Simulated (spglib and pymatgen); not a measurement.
# Cs2PrAgI6: a form to analyse

This cell was written in a non-standard basis with a shifted origin.

```cif
data_AgCs2I6Pr
_chemical_formula_sum 'Ag1 Cs2 I6 Pr1'
_space_group_name_H-M_alt 'P 1'
_space_group_IT_number 1
_cell_length_a 8.75571
_cell_length_b 8.75571
_cell_length_c 8.75570
_cell_angle_alpha 60.000
_cell_angle_beta 120.000
_cell_angle_gamma 90.000
loop_
_space_group_symop_operation_xyz
  'x, y, z'
loop_
_atom_site_label
_atom_site_type_symbol
_atom_site_fract_x
_atom_site_fract_y
_atom_site_fract_z
_atom_site_occupancy
Ag1 Ag 0.59708 0.34927 0.02662 1
Cs1 Cs 0.34708 0.09927 0.52662 1
Cs2 Cs 0.84708 0.59927 0.52662 1
I1 I 0.84393 0.10242 0.52032 1
I2 I 0.35023 0.59612 0.53292 1
I3 I 0.84393 0.59612 0.02662 1
I4 I 0.84393 0.10242 0.02662 1
I5 I 0.35023 0.10242 0.02662 1
I6 I 0.35023 0.59612 0.02662 1
Pr1 Pr 0.09708 0.84927 0.02662 1
```

Reduce this cell to its standard setting and name the space group.

Cubic, point group m-3m, Pearson symbol cF40; the primitive cell holds 10 atoms. Sites, in one of the equivalent choices of origin:

Space group Fm-3m (No. 225); a = 12.382 Å, b = 12.382 Å, c = 12.382 Å, α = 90.00°, β = 90.00°, γ = 90.00°

```csv
atom,site,symmetry,x,y,z
Cs,8c,-43m,0.2500,0.2500,0.2500
Pr,4b,m-3m,0.5000,0.5000,0.5000
Ag,4a,m-3m,0.0000,0.0000,0.0000
I,24e,4m.m,0.0000,0.0000,0.2469
```

The structure is the DFT-relaxed one (GGA, GGA+U or r2SCAN) of Materials Project entry mp-1112942. By spglib and pymatgen, symprec 0.01 Å.
